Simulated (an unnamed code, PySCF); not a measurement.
Molecule: Si₂H, charge 0, multiplicity 2. It need not be the lowest isomer of its formula. 
Geometry from a B3LYP-D3(BJ)/def2-TZVP (unnamed code) optimisation:
```
Si
H 1 1.4900
Si 1 2.1360 2 180.00
```
Charge 0, spin multiplicity 2.

Total electronic energies in hartree. Cores are frozen in the correlated levels unless marked. UHF or UKS for open shells. No spin-orbit coupling. No relativistic terms. CBS marks a two-point X^-3 extrapolation of the correlation energy; Hartree-Fock from the larger set.

The UHF reference is spin-contaminated (<S^2> 0.34 over the pure value in the largest basis). The T1 diagnostic of CCSD in the largest basis is 0.076, which is high, so the coupled-cluster rows are less sure than usual.

```
level                                       program  energy (Eh)
------------------------------------  -------------  -----------
HF/6-31G*                                   unnamed   -578.28059
HF/def2-TZVPD                                 PySCF   -578.32965
RI-HF/def2-QZVPP                            unnamed   -578.35131
TPSS-D3(BJ)/def2-TZVPD                PySCF + dftd3   -579.51728
B3LYP/def2-TZVPD                            unnamed   -579.50886
PBE0/def2-TZVP                              unnamed   -579.22329
PBE0/def2-TZVPD                             unnamed   -579.22359
PBE0/def2-QZVPP                             unnamed   -579.24201
CCSD(T)/CBS(def2-TZVPPD,def2-QZVPPD)        unnamed    -578.6068
```

Totals of different functionals don't rank their quality; only differences between species are comparable.
